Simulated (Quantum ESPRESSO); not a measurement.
Field gradients of Rb$_{2}$InBiCl$_{6}$ from the PAW reconstruction of the field gradient on a scalar-relativistic PBE ground state (a modified build of Quantum ESPRESSO, JTH datasets). The input of pw.x:

```
&CONTROL
  calculation = 'scf'
  prefix = 'x'
  pseudo_dir = './pseudo'
  outdir = './out'
  tprnfor = .true.
/
&SYSTEM
  ibrav = 0
  nat = 10
  ntyp = 4
  ecutwfc = 50
  ecutrho = 200
  occupations = 'fixed'
  nbnd = 48
/
&ELECTRONS
  conv_thr = 1e-11
/
ATOMIC_SPECIES
Rb 85.468 Rb.GGA_PBE-JTH.UPF
In 114.818 In.GGA_PBE-JTH.UPF
Bi 208.980 Bi.GGA_PBE-JTH.UPF
Cl 35.450 Cl.GGA_PBE-JTH.UPF
CELL_PARAMETERS angstrom
    0.000000000000     5.704965000000     5.704965000000
    5.704965000000     0.000000000000     5.704965000000
    5.704965000000     5.704965000000     0.000000000000
ATOMIC_POSITIONS crystal
Rb     0.750000000000     0.750000000000     0.750000000000
Rb     0.250000000000     0.250000000000     0.250000000000
In     0.500000000000     0.500000000000     0.500000000000
Bi    -0.000000000000    -0.000000000000     0.000000000000
Cl     0.760940000000     0.239060000000     0.239060000000
Cl     0.239060000000     0.760940000000     0.760940000000
Cl     0.239060000000     0.760940000000     0.239060000000
Cl     0.760940000000     0.239060000000     0.760940000000
Cl     0.239060000000     0.239060000000     0.760940000000
Cl     0.760940000000     0.760940000000     0.239060000000
K_POINTS automatic
4 4 4 0 0 0
```
The cell comes from the Materials Project (a computed structure). It is Rb2InBiCl6 in Fm-3m; whether this form has been observed was not checked. Stability against distortions was not tested.

Vzz is the sum of three terms, each taken along its main axis: the smooth valence density, the ions (nucleus and frozen core) with the augmentation charges of all other spheres, and the all-electron minus smooth density in the atom's own sphere. The split hangs on the datasets.  Cores are frozen. Against all-electron runs on small test molecules, this scheme's |Vzz| missed by −3 to −9 % on Cl.

```csv
site,smooth valence density,ions and other spheres,own sphere,Vzz (a.u.)
"Cl (atoms 5, 6, 7, 8, 9, 10)",-0.073,0.162,___,___
```

Fill in the missing entries.


- Cl (atoms 5, 6, 7, 8, 9, 10), own sphere: 1.008
- Cl (atoms 5, 6, 7, 8, 9, 10), Vzz (a.u.): 1.097
